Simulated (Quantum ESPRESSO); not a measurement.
# Quick settings and what they miss: a (001) slab of PbSe (cut from a parent of space group no. 225; 8 atoms in the cell)

Self-consistent single point.

```xyz
8
Lattice="4.2644 0.0000 0.0000 -4.2644 4.2644 0.0000 0.0000 0.0000 23.2725" Properties=species:S:1:pos:R:3 pbc="T T T"
Pb     0.0000     0.0000    10.0908
Pb    -2.1322     2.1322     7.0000
Pb     0.0000     0.0000    16.2725
Pb    -2.1322     2.1322    13.1816
Se    -2.1322     2.1322    10.0908
Se     0.0000     0.0000     7.0000
Se    -2.1322     2.1322    16.2725
Se     0.0000     0.0000    13.1816
```

Computed with LDA (PZ), GBRV 1.5 ultrasoft (LDA) pseudopotentials (plane waves; Quantum ESPRESSO).

Base settings: ecutwfc = 40 Ry; ecutrho = 200 Ry; occupations = smearing; smearing = fd; degauss = 0.0099958 Ry; mixing_mode = local-TF; potentials = {Pb: pb_lda_v1.uspp.F.UPF, Se: se_lda_v1.uspp.F.UPF}; K_POINTS = automatic 11 11 1 0 0 0; conv_thr = 1e-10 Ry; mixing_beta = 0.3.

Tight run (finer mesh or higher cutoff; not a proven limit): ecutwfc: 40 Ry → 56 Ry; ecutrho: 200 Ry → 280 Ry; conv_thr: 1e-10 Ry → 7.3e-11 Ry; K_POINTS: automatic 11 11 1 0 0 0 → automatic 15 15 1 0 0 0. It gave top of the valence band (on the code's own zero) 2.12 eV; gap on the k-point mesh 0.68 eV; pressure averaged over the cell with its vacuum -1.15 GPa; largest force (vector length) 0.538 eV/Å.

Quick runs, as changes from the base:
- A: the base itself
- B: ecutwfc: 40 Ry → 24 Ry; ecutrho: 200 Ry → 120 Ry; smearing: fd → mp; degauss: 0.0099958 Ry → 0.019992 Ry; K_POINTS: automatic 11 11 1 0 0 0 → automatic 6 6 1 0 0 0
- C: ecutwfc: 40 Ry → 28 Ry; ecutrho: 200 Ry → 140 Ry; K_POINTS: automatic 11 11 1 0 0 0 → automatic 4 4 1 0 0 0
- D: ecutwfc: 40 Ry → 20 Ry; ecutrho: 200 Ry → 100 Ry; smearing: fd → mp; conv_thr: 1e-10 Ry → 7.3e-05 Ry; K_POINTS: automatic 11 11 1 0 0 0 → automatic 2 2 1 0 0 0
- E: ecutwfc: 40 Ry → 28 Ry; ecutrho: 200 Ry → 140 Ry; K_POINTS: automatic 11 11 1 0 0 0 → automatic 8 8 1 0 0 0
- F: ecutwfc: 40 Ry → 33 Ry; ecutrho: 200 Ry → 264 Ry; smearing: fd → gauss; degauss: 0.0099958 Ry → 0.036749 Ry; conv_thr: 1e-10 Ry → 7.3e-06 Ry; pseudopotentials: {Pb: pb_lda_v1.uspp.F.UPF, Se: se_lda_v1.uspp.F.UPF} → {Pb: Pb.pbe-dn-kjpaw_psl.0.2.2.UPF, Se: Se_pbe_v1.uspp.F.UPF}; K_POINTS: automatic 11 11 1 0 0 0 → automatic 3 3 1 0 0 0; input_dft: default → pbesol [PBEsol]

Energies are extrapolated to zero smearing width, which holds to low order in the width alone (under cold and Methfessel-Paxton smearing the free energy itself is taken).

Dashes: time of D, under 30 s; energy of F, another energy zero.

Gaps are read on each run's own mesh, which may miss the band edges.

† marks runs with another functional, U, potentials or spin treatment: their distance from the tight run is not a convergence error alone.

The count of work is k-points × plane waves × bands × iterations; it is no time. Core times come from one kind of shared machine and are given to one figure; runs under 30 s give none.

The starting cell comes from a database of computed structures (which also holds hypothetical and non-ambient phases and stackings), without a prior relaxation at this level. The slab is cut from that crystal, and its faces are unrelaxed. Its lattice was rescaled in the plane by a random factor within 2.5 % of one. Spin-orbit coupling is off. Spin polarisation is off, though cut faces can carry moments; a gap of a slab can lie between surface states.

| run | energy less tight (meV/atom) | largest miss in a force vector (eV/Å) | gap on the mesh less tight (eV) | count of work / tight | core time / tight (rough) |
|---|---|---|---|---|---|
| A | 3.1 | 0.001 | 0.038 | 0.36 | 0.3 |
| B | 16.0 | 0.018 | 0.108 | 0.078 | 0.08 |
| C | 11.7 | 0.057 | 0.115 | 0.061 | 0.08 |
| D | 624.0 | 0.951 | 0.066 | 0.0065 | – |
| E | 6.3 | 0.003 | 0.107 | 0.15 | 0.2 |
| F† | – | 0.243 | 0.695 | 0.016 | 0.06 |

Among the runs at the tight run's level, the energy misses run from 3.1 to 624.0 meV/atom.
